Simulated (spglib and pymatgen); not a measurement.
Space group I23 (No. 197); a = b = c = 10.198 Å, α = β = γ = 90.00°

```json
[
 {"atom": "Zn", "site": "2a", "symmetry": "23.", "x": "0.0000", "y": "0.0000", "z": "0.0000"},
 {"atom": "Bi", "site": "24f", "symmetry": "1", "x": "0.0068", "y": "0.3150", "z": "0.1741"},
 {"atom": "O", "site": "8c", "symmetry": ".3.", "x": "0.1893", "y": "0.1893", "z": "0.1893"},
 {"atom": "O", "site": "24f", "symmetry": "1", "x": "0.1305", "y": "0.4890", "z": "0.2496"},
 {"atom": "O", "site": "8c", "symmetry": ".3.", "x": "0.3851", "y": "0.3851", "z": "0.3851"}
]
```

Task: Compute the powder pattern for neutron radiation (λ = 1.5401 Å).

Result: Simulated powder pattern, neutron, λ = 1.5401 Å (kinematic, ideal powder, no thermal factors, coherent scattering alone; the 30 strongest lines at most, above 1 %, up to 2θ = 90°):

| 2θ (°) | d (Å) | I/Imax (%) | hkl |
|---|---|---|---|
| 17.37 | 5.099 | 11 | (200) |
| 21.32 | 4.163 | 13 | (211) |
| 24.66 | 3.606 | 35 | (220) |
| 27.63 | 3.225 | 44 | (301)+(310) |
| 30.33 | 2.944 | 29 | (222) |
| 32.82 | 2.726 | 78 | (312)+(321) |
| 37.37 | 2.404 | 35 | (411)+(330) |
| 39.47 | 2.280 | 88 | (420)+(402) |
| 41.49 | 2.174 | 67 | (332) |
| 43.42 | 2.082 | 59 | (422) |
| 45.29 | 2.000 | 74 | (431)+(501) |
| 48.86 | 1.862 | 29 | (512)+(521) |
| 52.25 | 1.749 | 82 | (530)+(433) |
| 53.88 | 1.700 | 51 | (600)+(442) |
| 55.48 | 1.654 | 73 | (523)+(611) |
| 57.05 | 1.612 | 22 | (602)+(620) |
| 58.60 | 1.574 | 12 | (514)+(541) |
| 61.61 | 1.504 | 85 | (613)+(631) |
| 63.09 | 1.472 | 30 | (444) |
| 64.54 | 1.442 | 36 | (543)+(534) |
| 65.98 | 1.414 | 39 | (640)+(604) |
| 67.41 | 1.388 | 79 | (712)+(552) |
| 72.96 | 1.295 | 13 | (651)+(615) |
| 78.36 | 1.219 | 58 | (635)+(653) |
| 79.69 | 1.202 | 31 | (660)+(822) |
| 81.02 | 1.185 | 100 | (831)+(734) |
| 83.65 | 1.155 | 29 | (752)+(725) |
| 86.28 | 1.126 | 15 | (901)+(910) |
| 87.59 | 1.113 | 43 | (824)+(842) |
| 88.89 | 1.100 | 53 | (912)+(761) |

The structure is the DFT-relaxed one (GGA, GGA+U or r2SCAN) of Materials Project entry mp-28402. Analysis: spglib and pymatgen, 0.01 Å.
